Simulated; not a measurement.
DFT, PBE, plane waves, the program's default PAW files, spin-polarised: EuZnSi, atoms displaced (from the phase in space group 194, mp-21234) (Si2Zn2Eu2), 6 atoms, spin-polarised from a ferromagnetic start (7 μB on Eu). Basis and mesh were picked for this test and aren't claimed converged.

* **cell**: 4.22, 4.22, 8.65 Å; 90, 90, 120°
* **distance to the nearest atom**: 2.39 to 3.20 Å
* **task**: md
* **k mesh**: 4×4×2
* **hamiltonian.xc**: pbe
* **kind of files**: paw
* **scf.occupations.method**: fermi_dirac
* **scf.occupations.width**: 0.05 eV
* **output.forces**: true
* **magnetization.spin_polarized**: true
* **md.timestep**: 1 fs
* **md.n_steps**: 12
* **md.ensemble**: nve
* **md.temperature**: 600 K
* **md.initial_velocities**: maxwell_boltzmann
* **md.seed**: 7
* **binding of workers (--pin)**: off
* **k-point pools (--kpoint-pools)**: 1
* **memory maximum (--max-ram)**: 8GiB
* **accuracy**: medium (default)
* **basis.precision**: auto (default)
* **basis.xc_grid**: 2 (default)
* **scf.mixing.preconditioner**: auto (default)
* **scf.convergence.dr2_threshold**: 6e-09 (default)
* **scf.lower_state_search**: light (default)
* **k-points after symmetry (for each spin)**: 20
* **bands at the start**: 48
* **electrons**: 66
* **plane waves at Γ**: 2591
* **cutoff (eV)**: 420
* **FFT grid**: 30×30×60
* **symmetry operations**: 1

One run each.

All on 4 threads. Base settings, kept where nothing else is said: scf.eigensolver.kind = auto (default), scf.mixing.algorithm = auto (default) (md.density_extrapolation not set). The settings tried:
- scf.eigensolver.kind = davidson
- md.density_extrapolation = none
- the base settings
- scf.mixing.algorithm = broyden
- md.density_extrapolation = second_order
- md.density_extrapolation = transplant
- scf.mixing.algorithm = anderson

### Question
Name the extremes by SCF iterations (all cycles of the run, searches included): fewest, most, and any that don't converge.

### Answer
Fewest SCF iterations (all cycles of the run, searches included): md.density_extrapolation = second_order (78). Most among those that reach the base run's result: md.density_extrapolation = none (201). All converged.

```json
[
 {"setting": "md.density_extrapolation = second_order", "SCF iterations (all cycles of the run, searches included)": "78", "applications of H to a band": "397789", "end": "converged"},
 {"setting": "the base settings", "SCF iterations (all cycles of the run, searches included)": "127", "applications of H to a band": "495760", "end": "converged"},
 {"setting": "scf.eigensolver.kind = davidson", "SCF iterations (all cycles of the run, searches included)": "131", "applications of H to a band": "717691", "end": "converged"},
 {"setting": "md.density_extrapolation = transplant", "SCF iterations (all cycles of the run, searches included)": "157", "applications of H to a band": "611355", "end": "converged"},
 {"setting": "scf.mixing.algorithm = anderson", "SCF iterations (all cycles of the run, searches included)": "158", "applications of H to a band": "549453", "end": "converged"},
 {"setting": "scf.mixing.algorithm = broyden", "SCF iterations (all cycles of the run, searches included)": "159", "applications of H to a band": "557373", "end": "converged"},
 {"setting": "md.density_extrapolation = none", "SCF iterations (all cycles of the run, searches included)": "201", "applications of H to a band": "772911", "end": "converged"}
]
```

An iteration's cost differs between solvers, so these counts don't give the time.

Keys are those of the program.
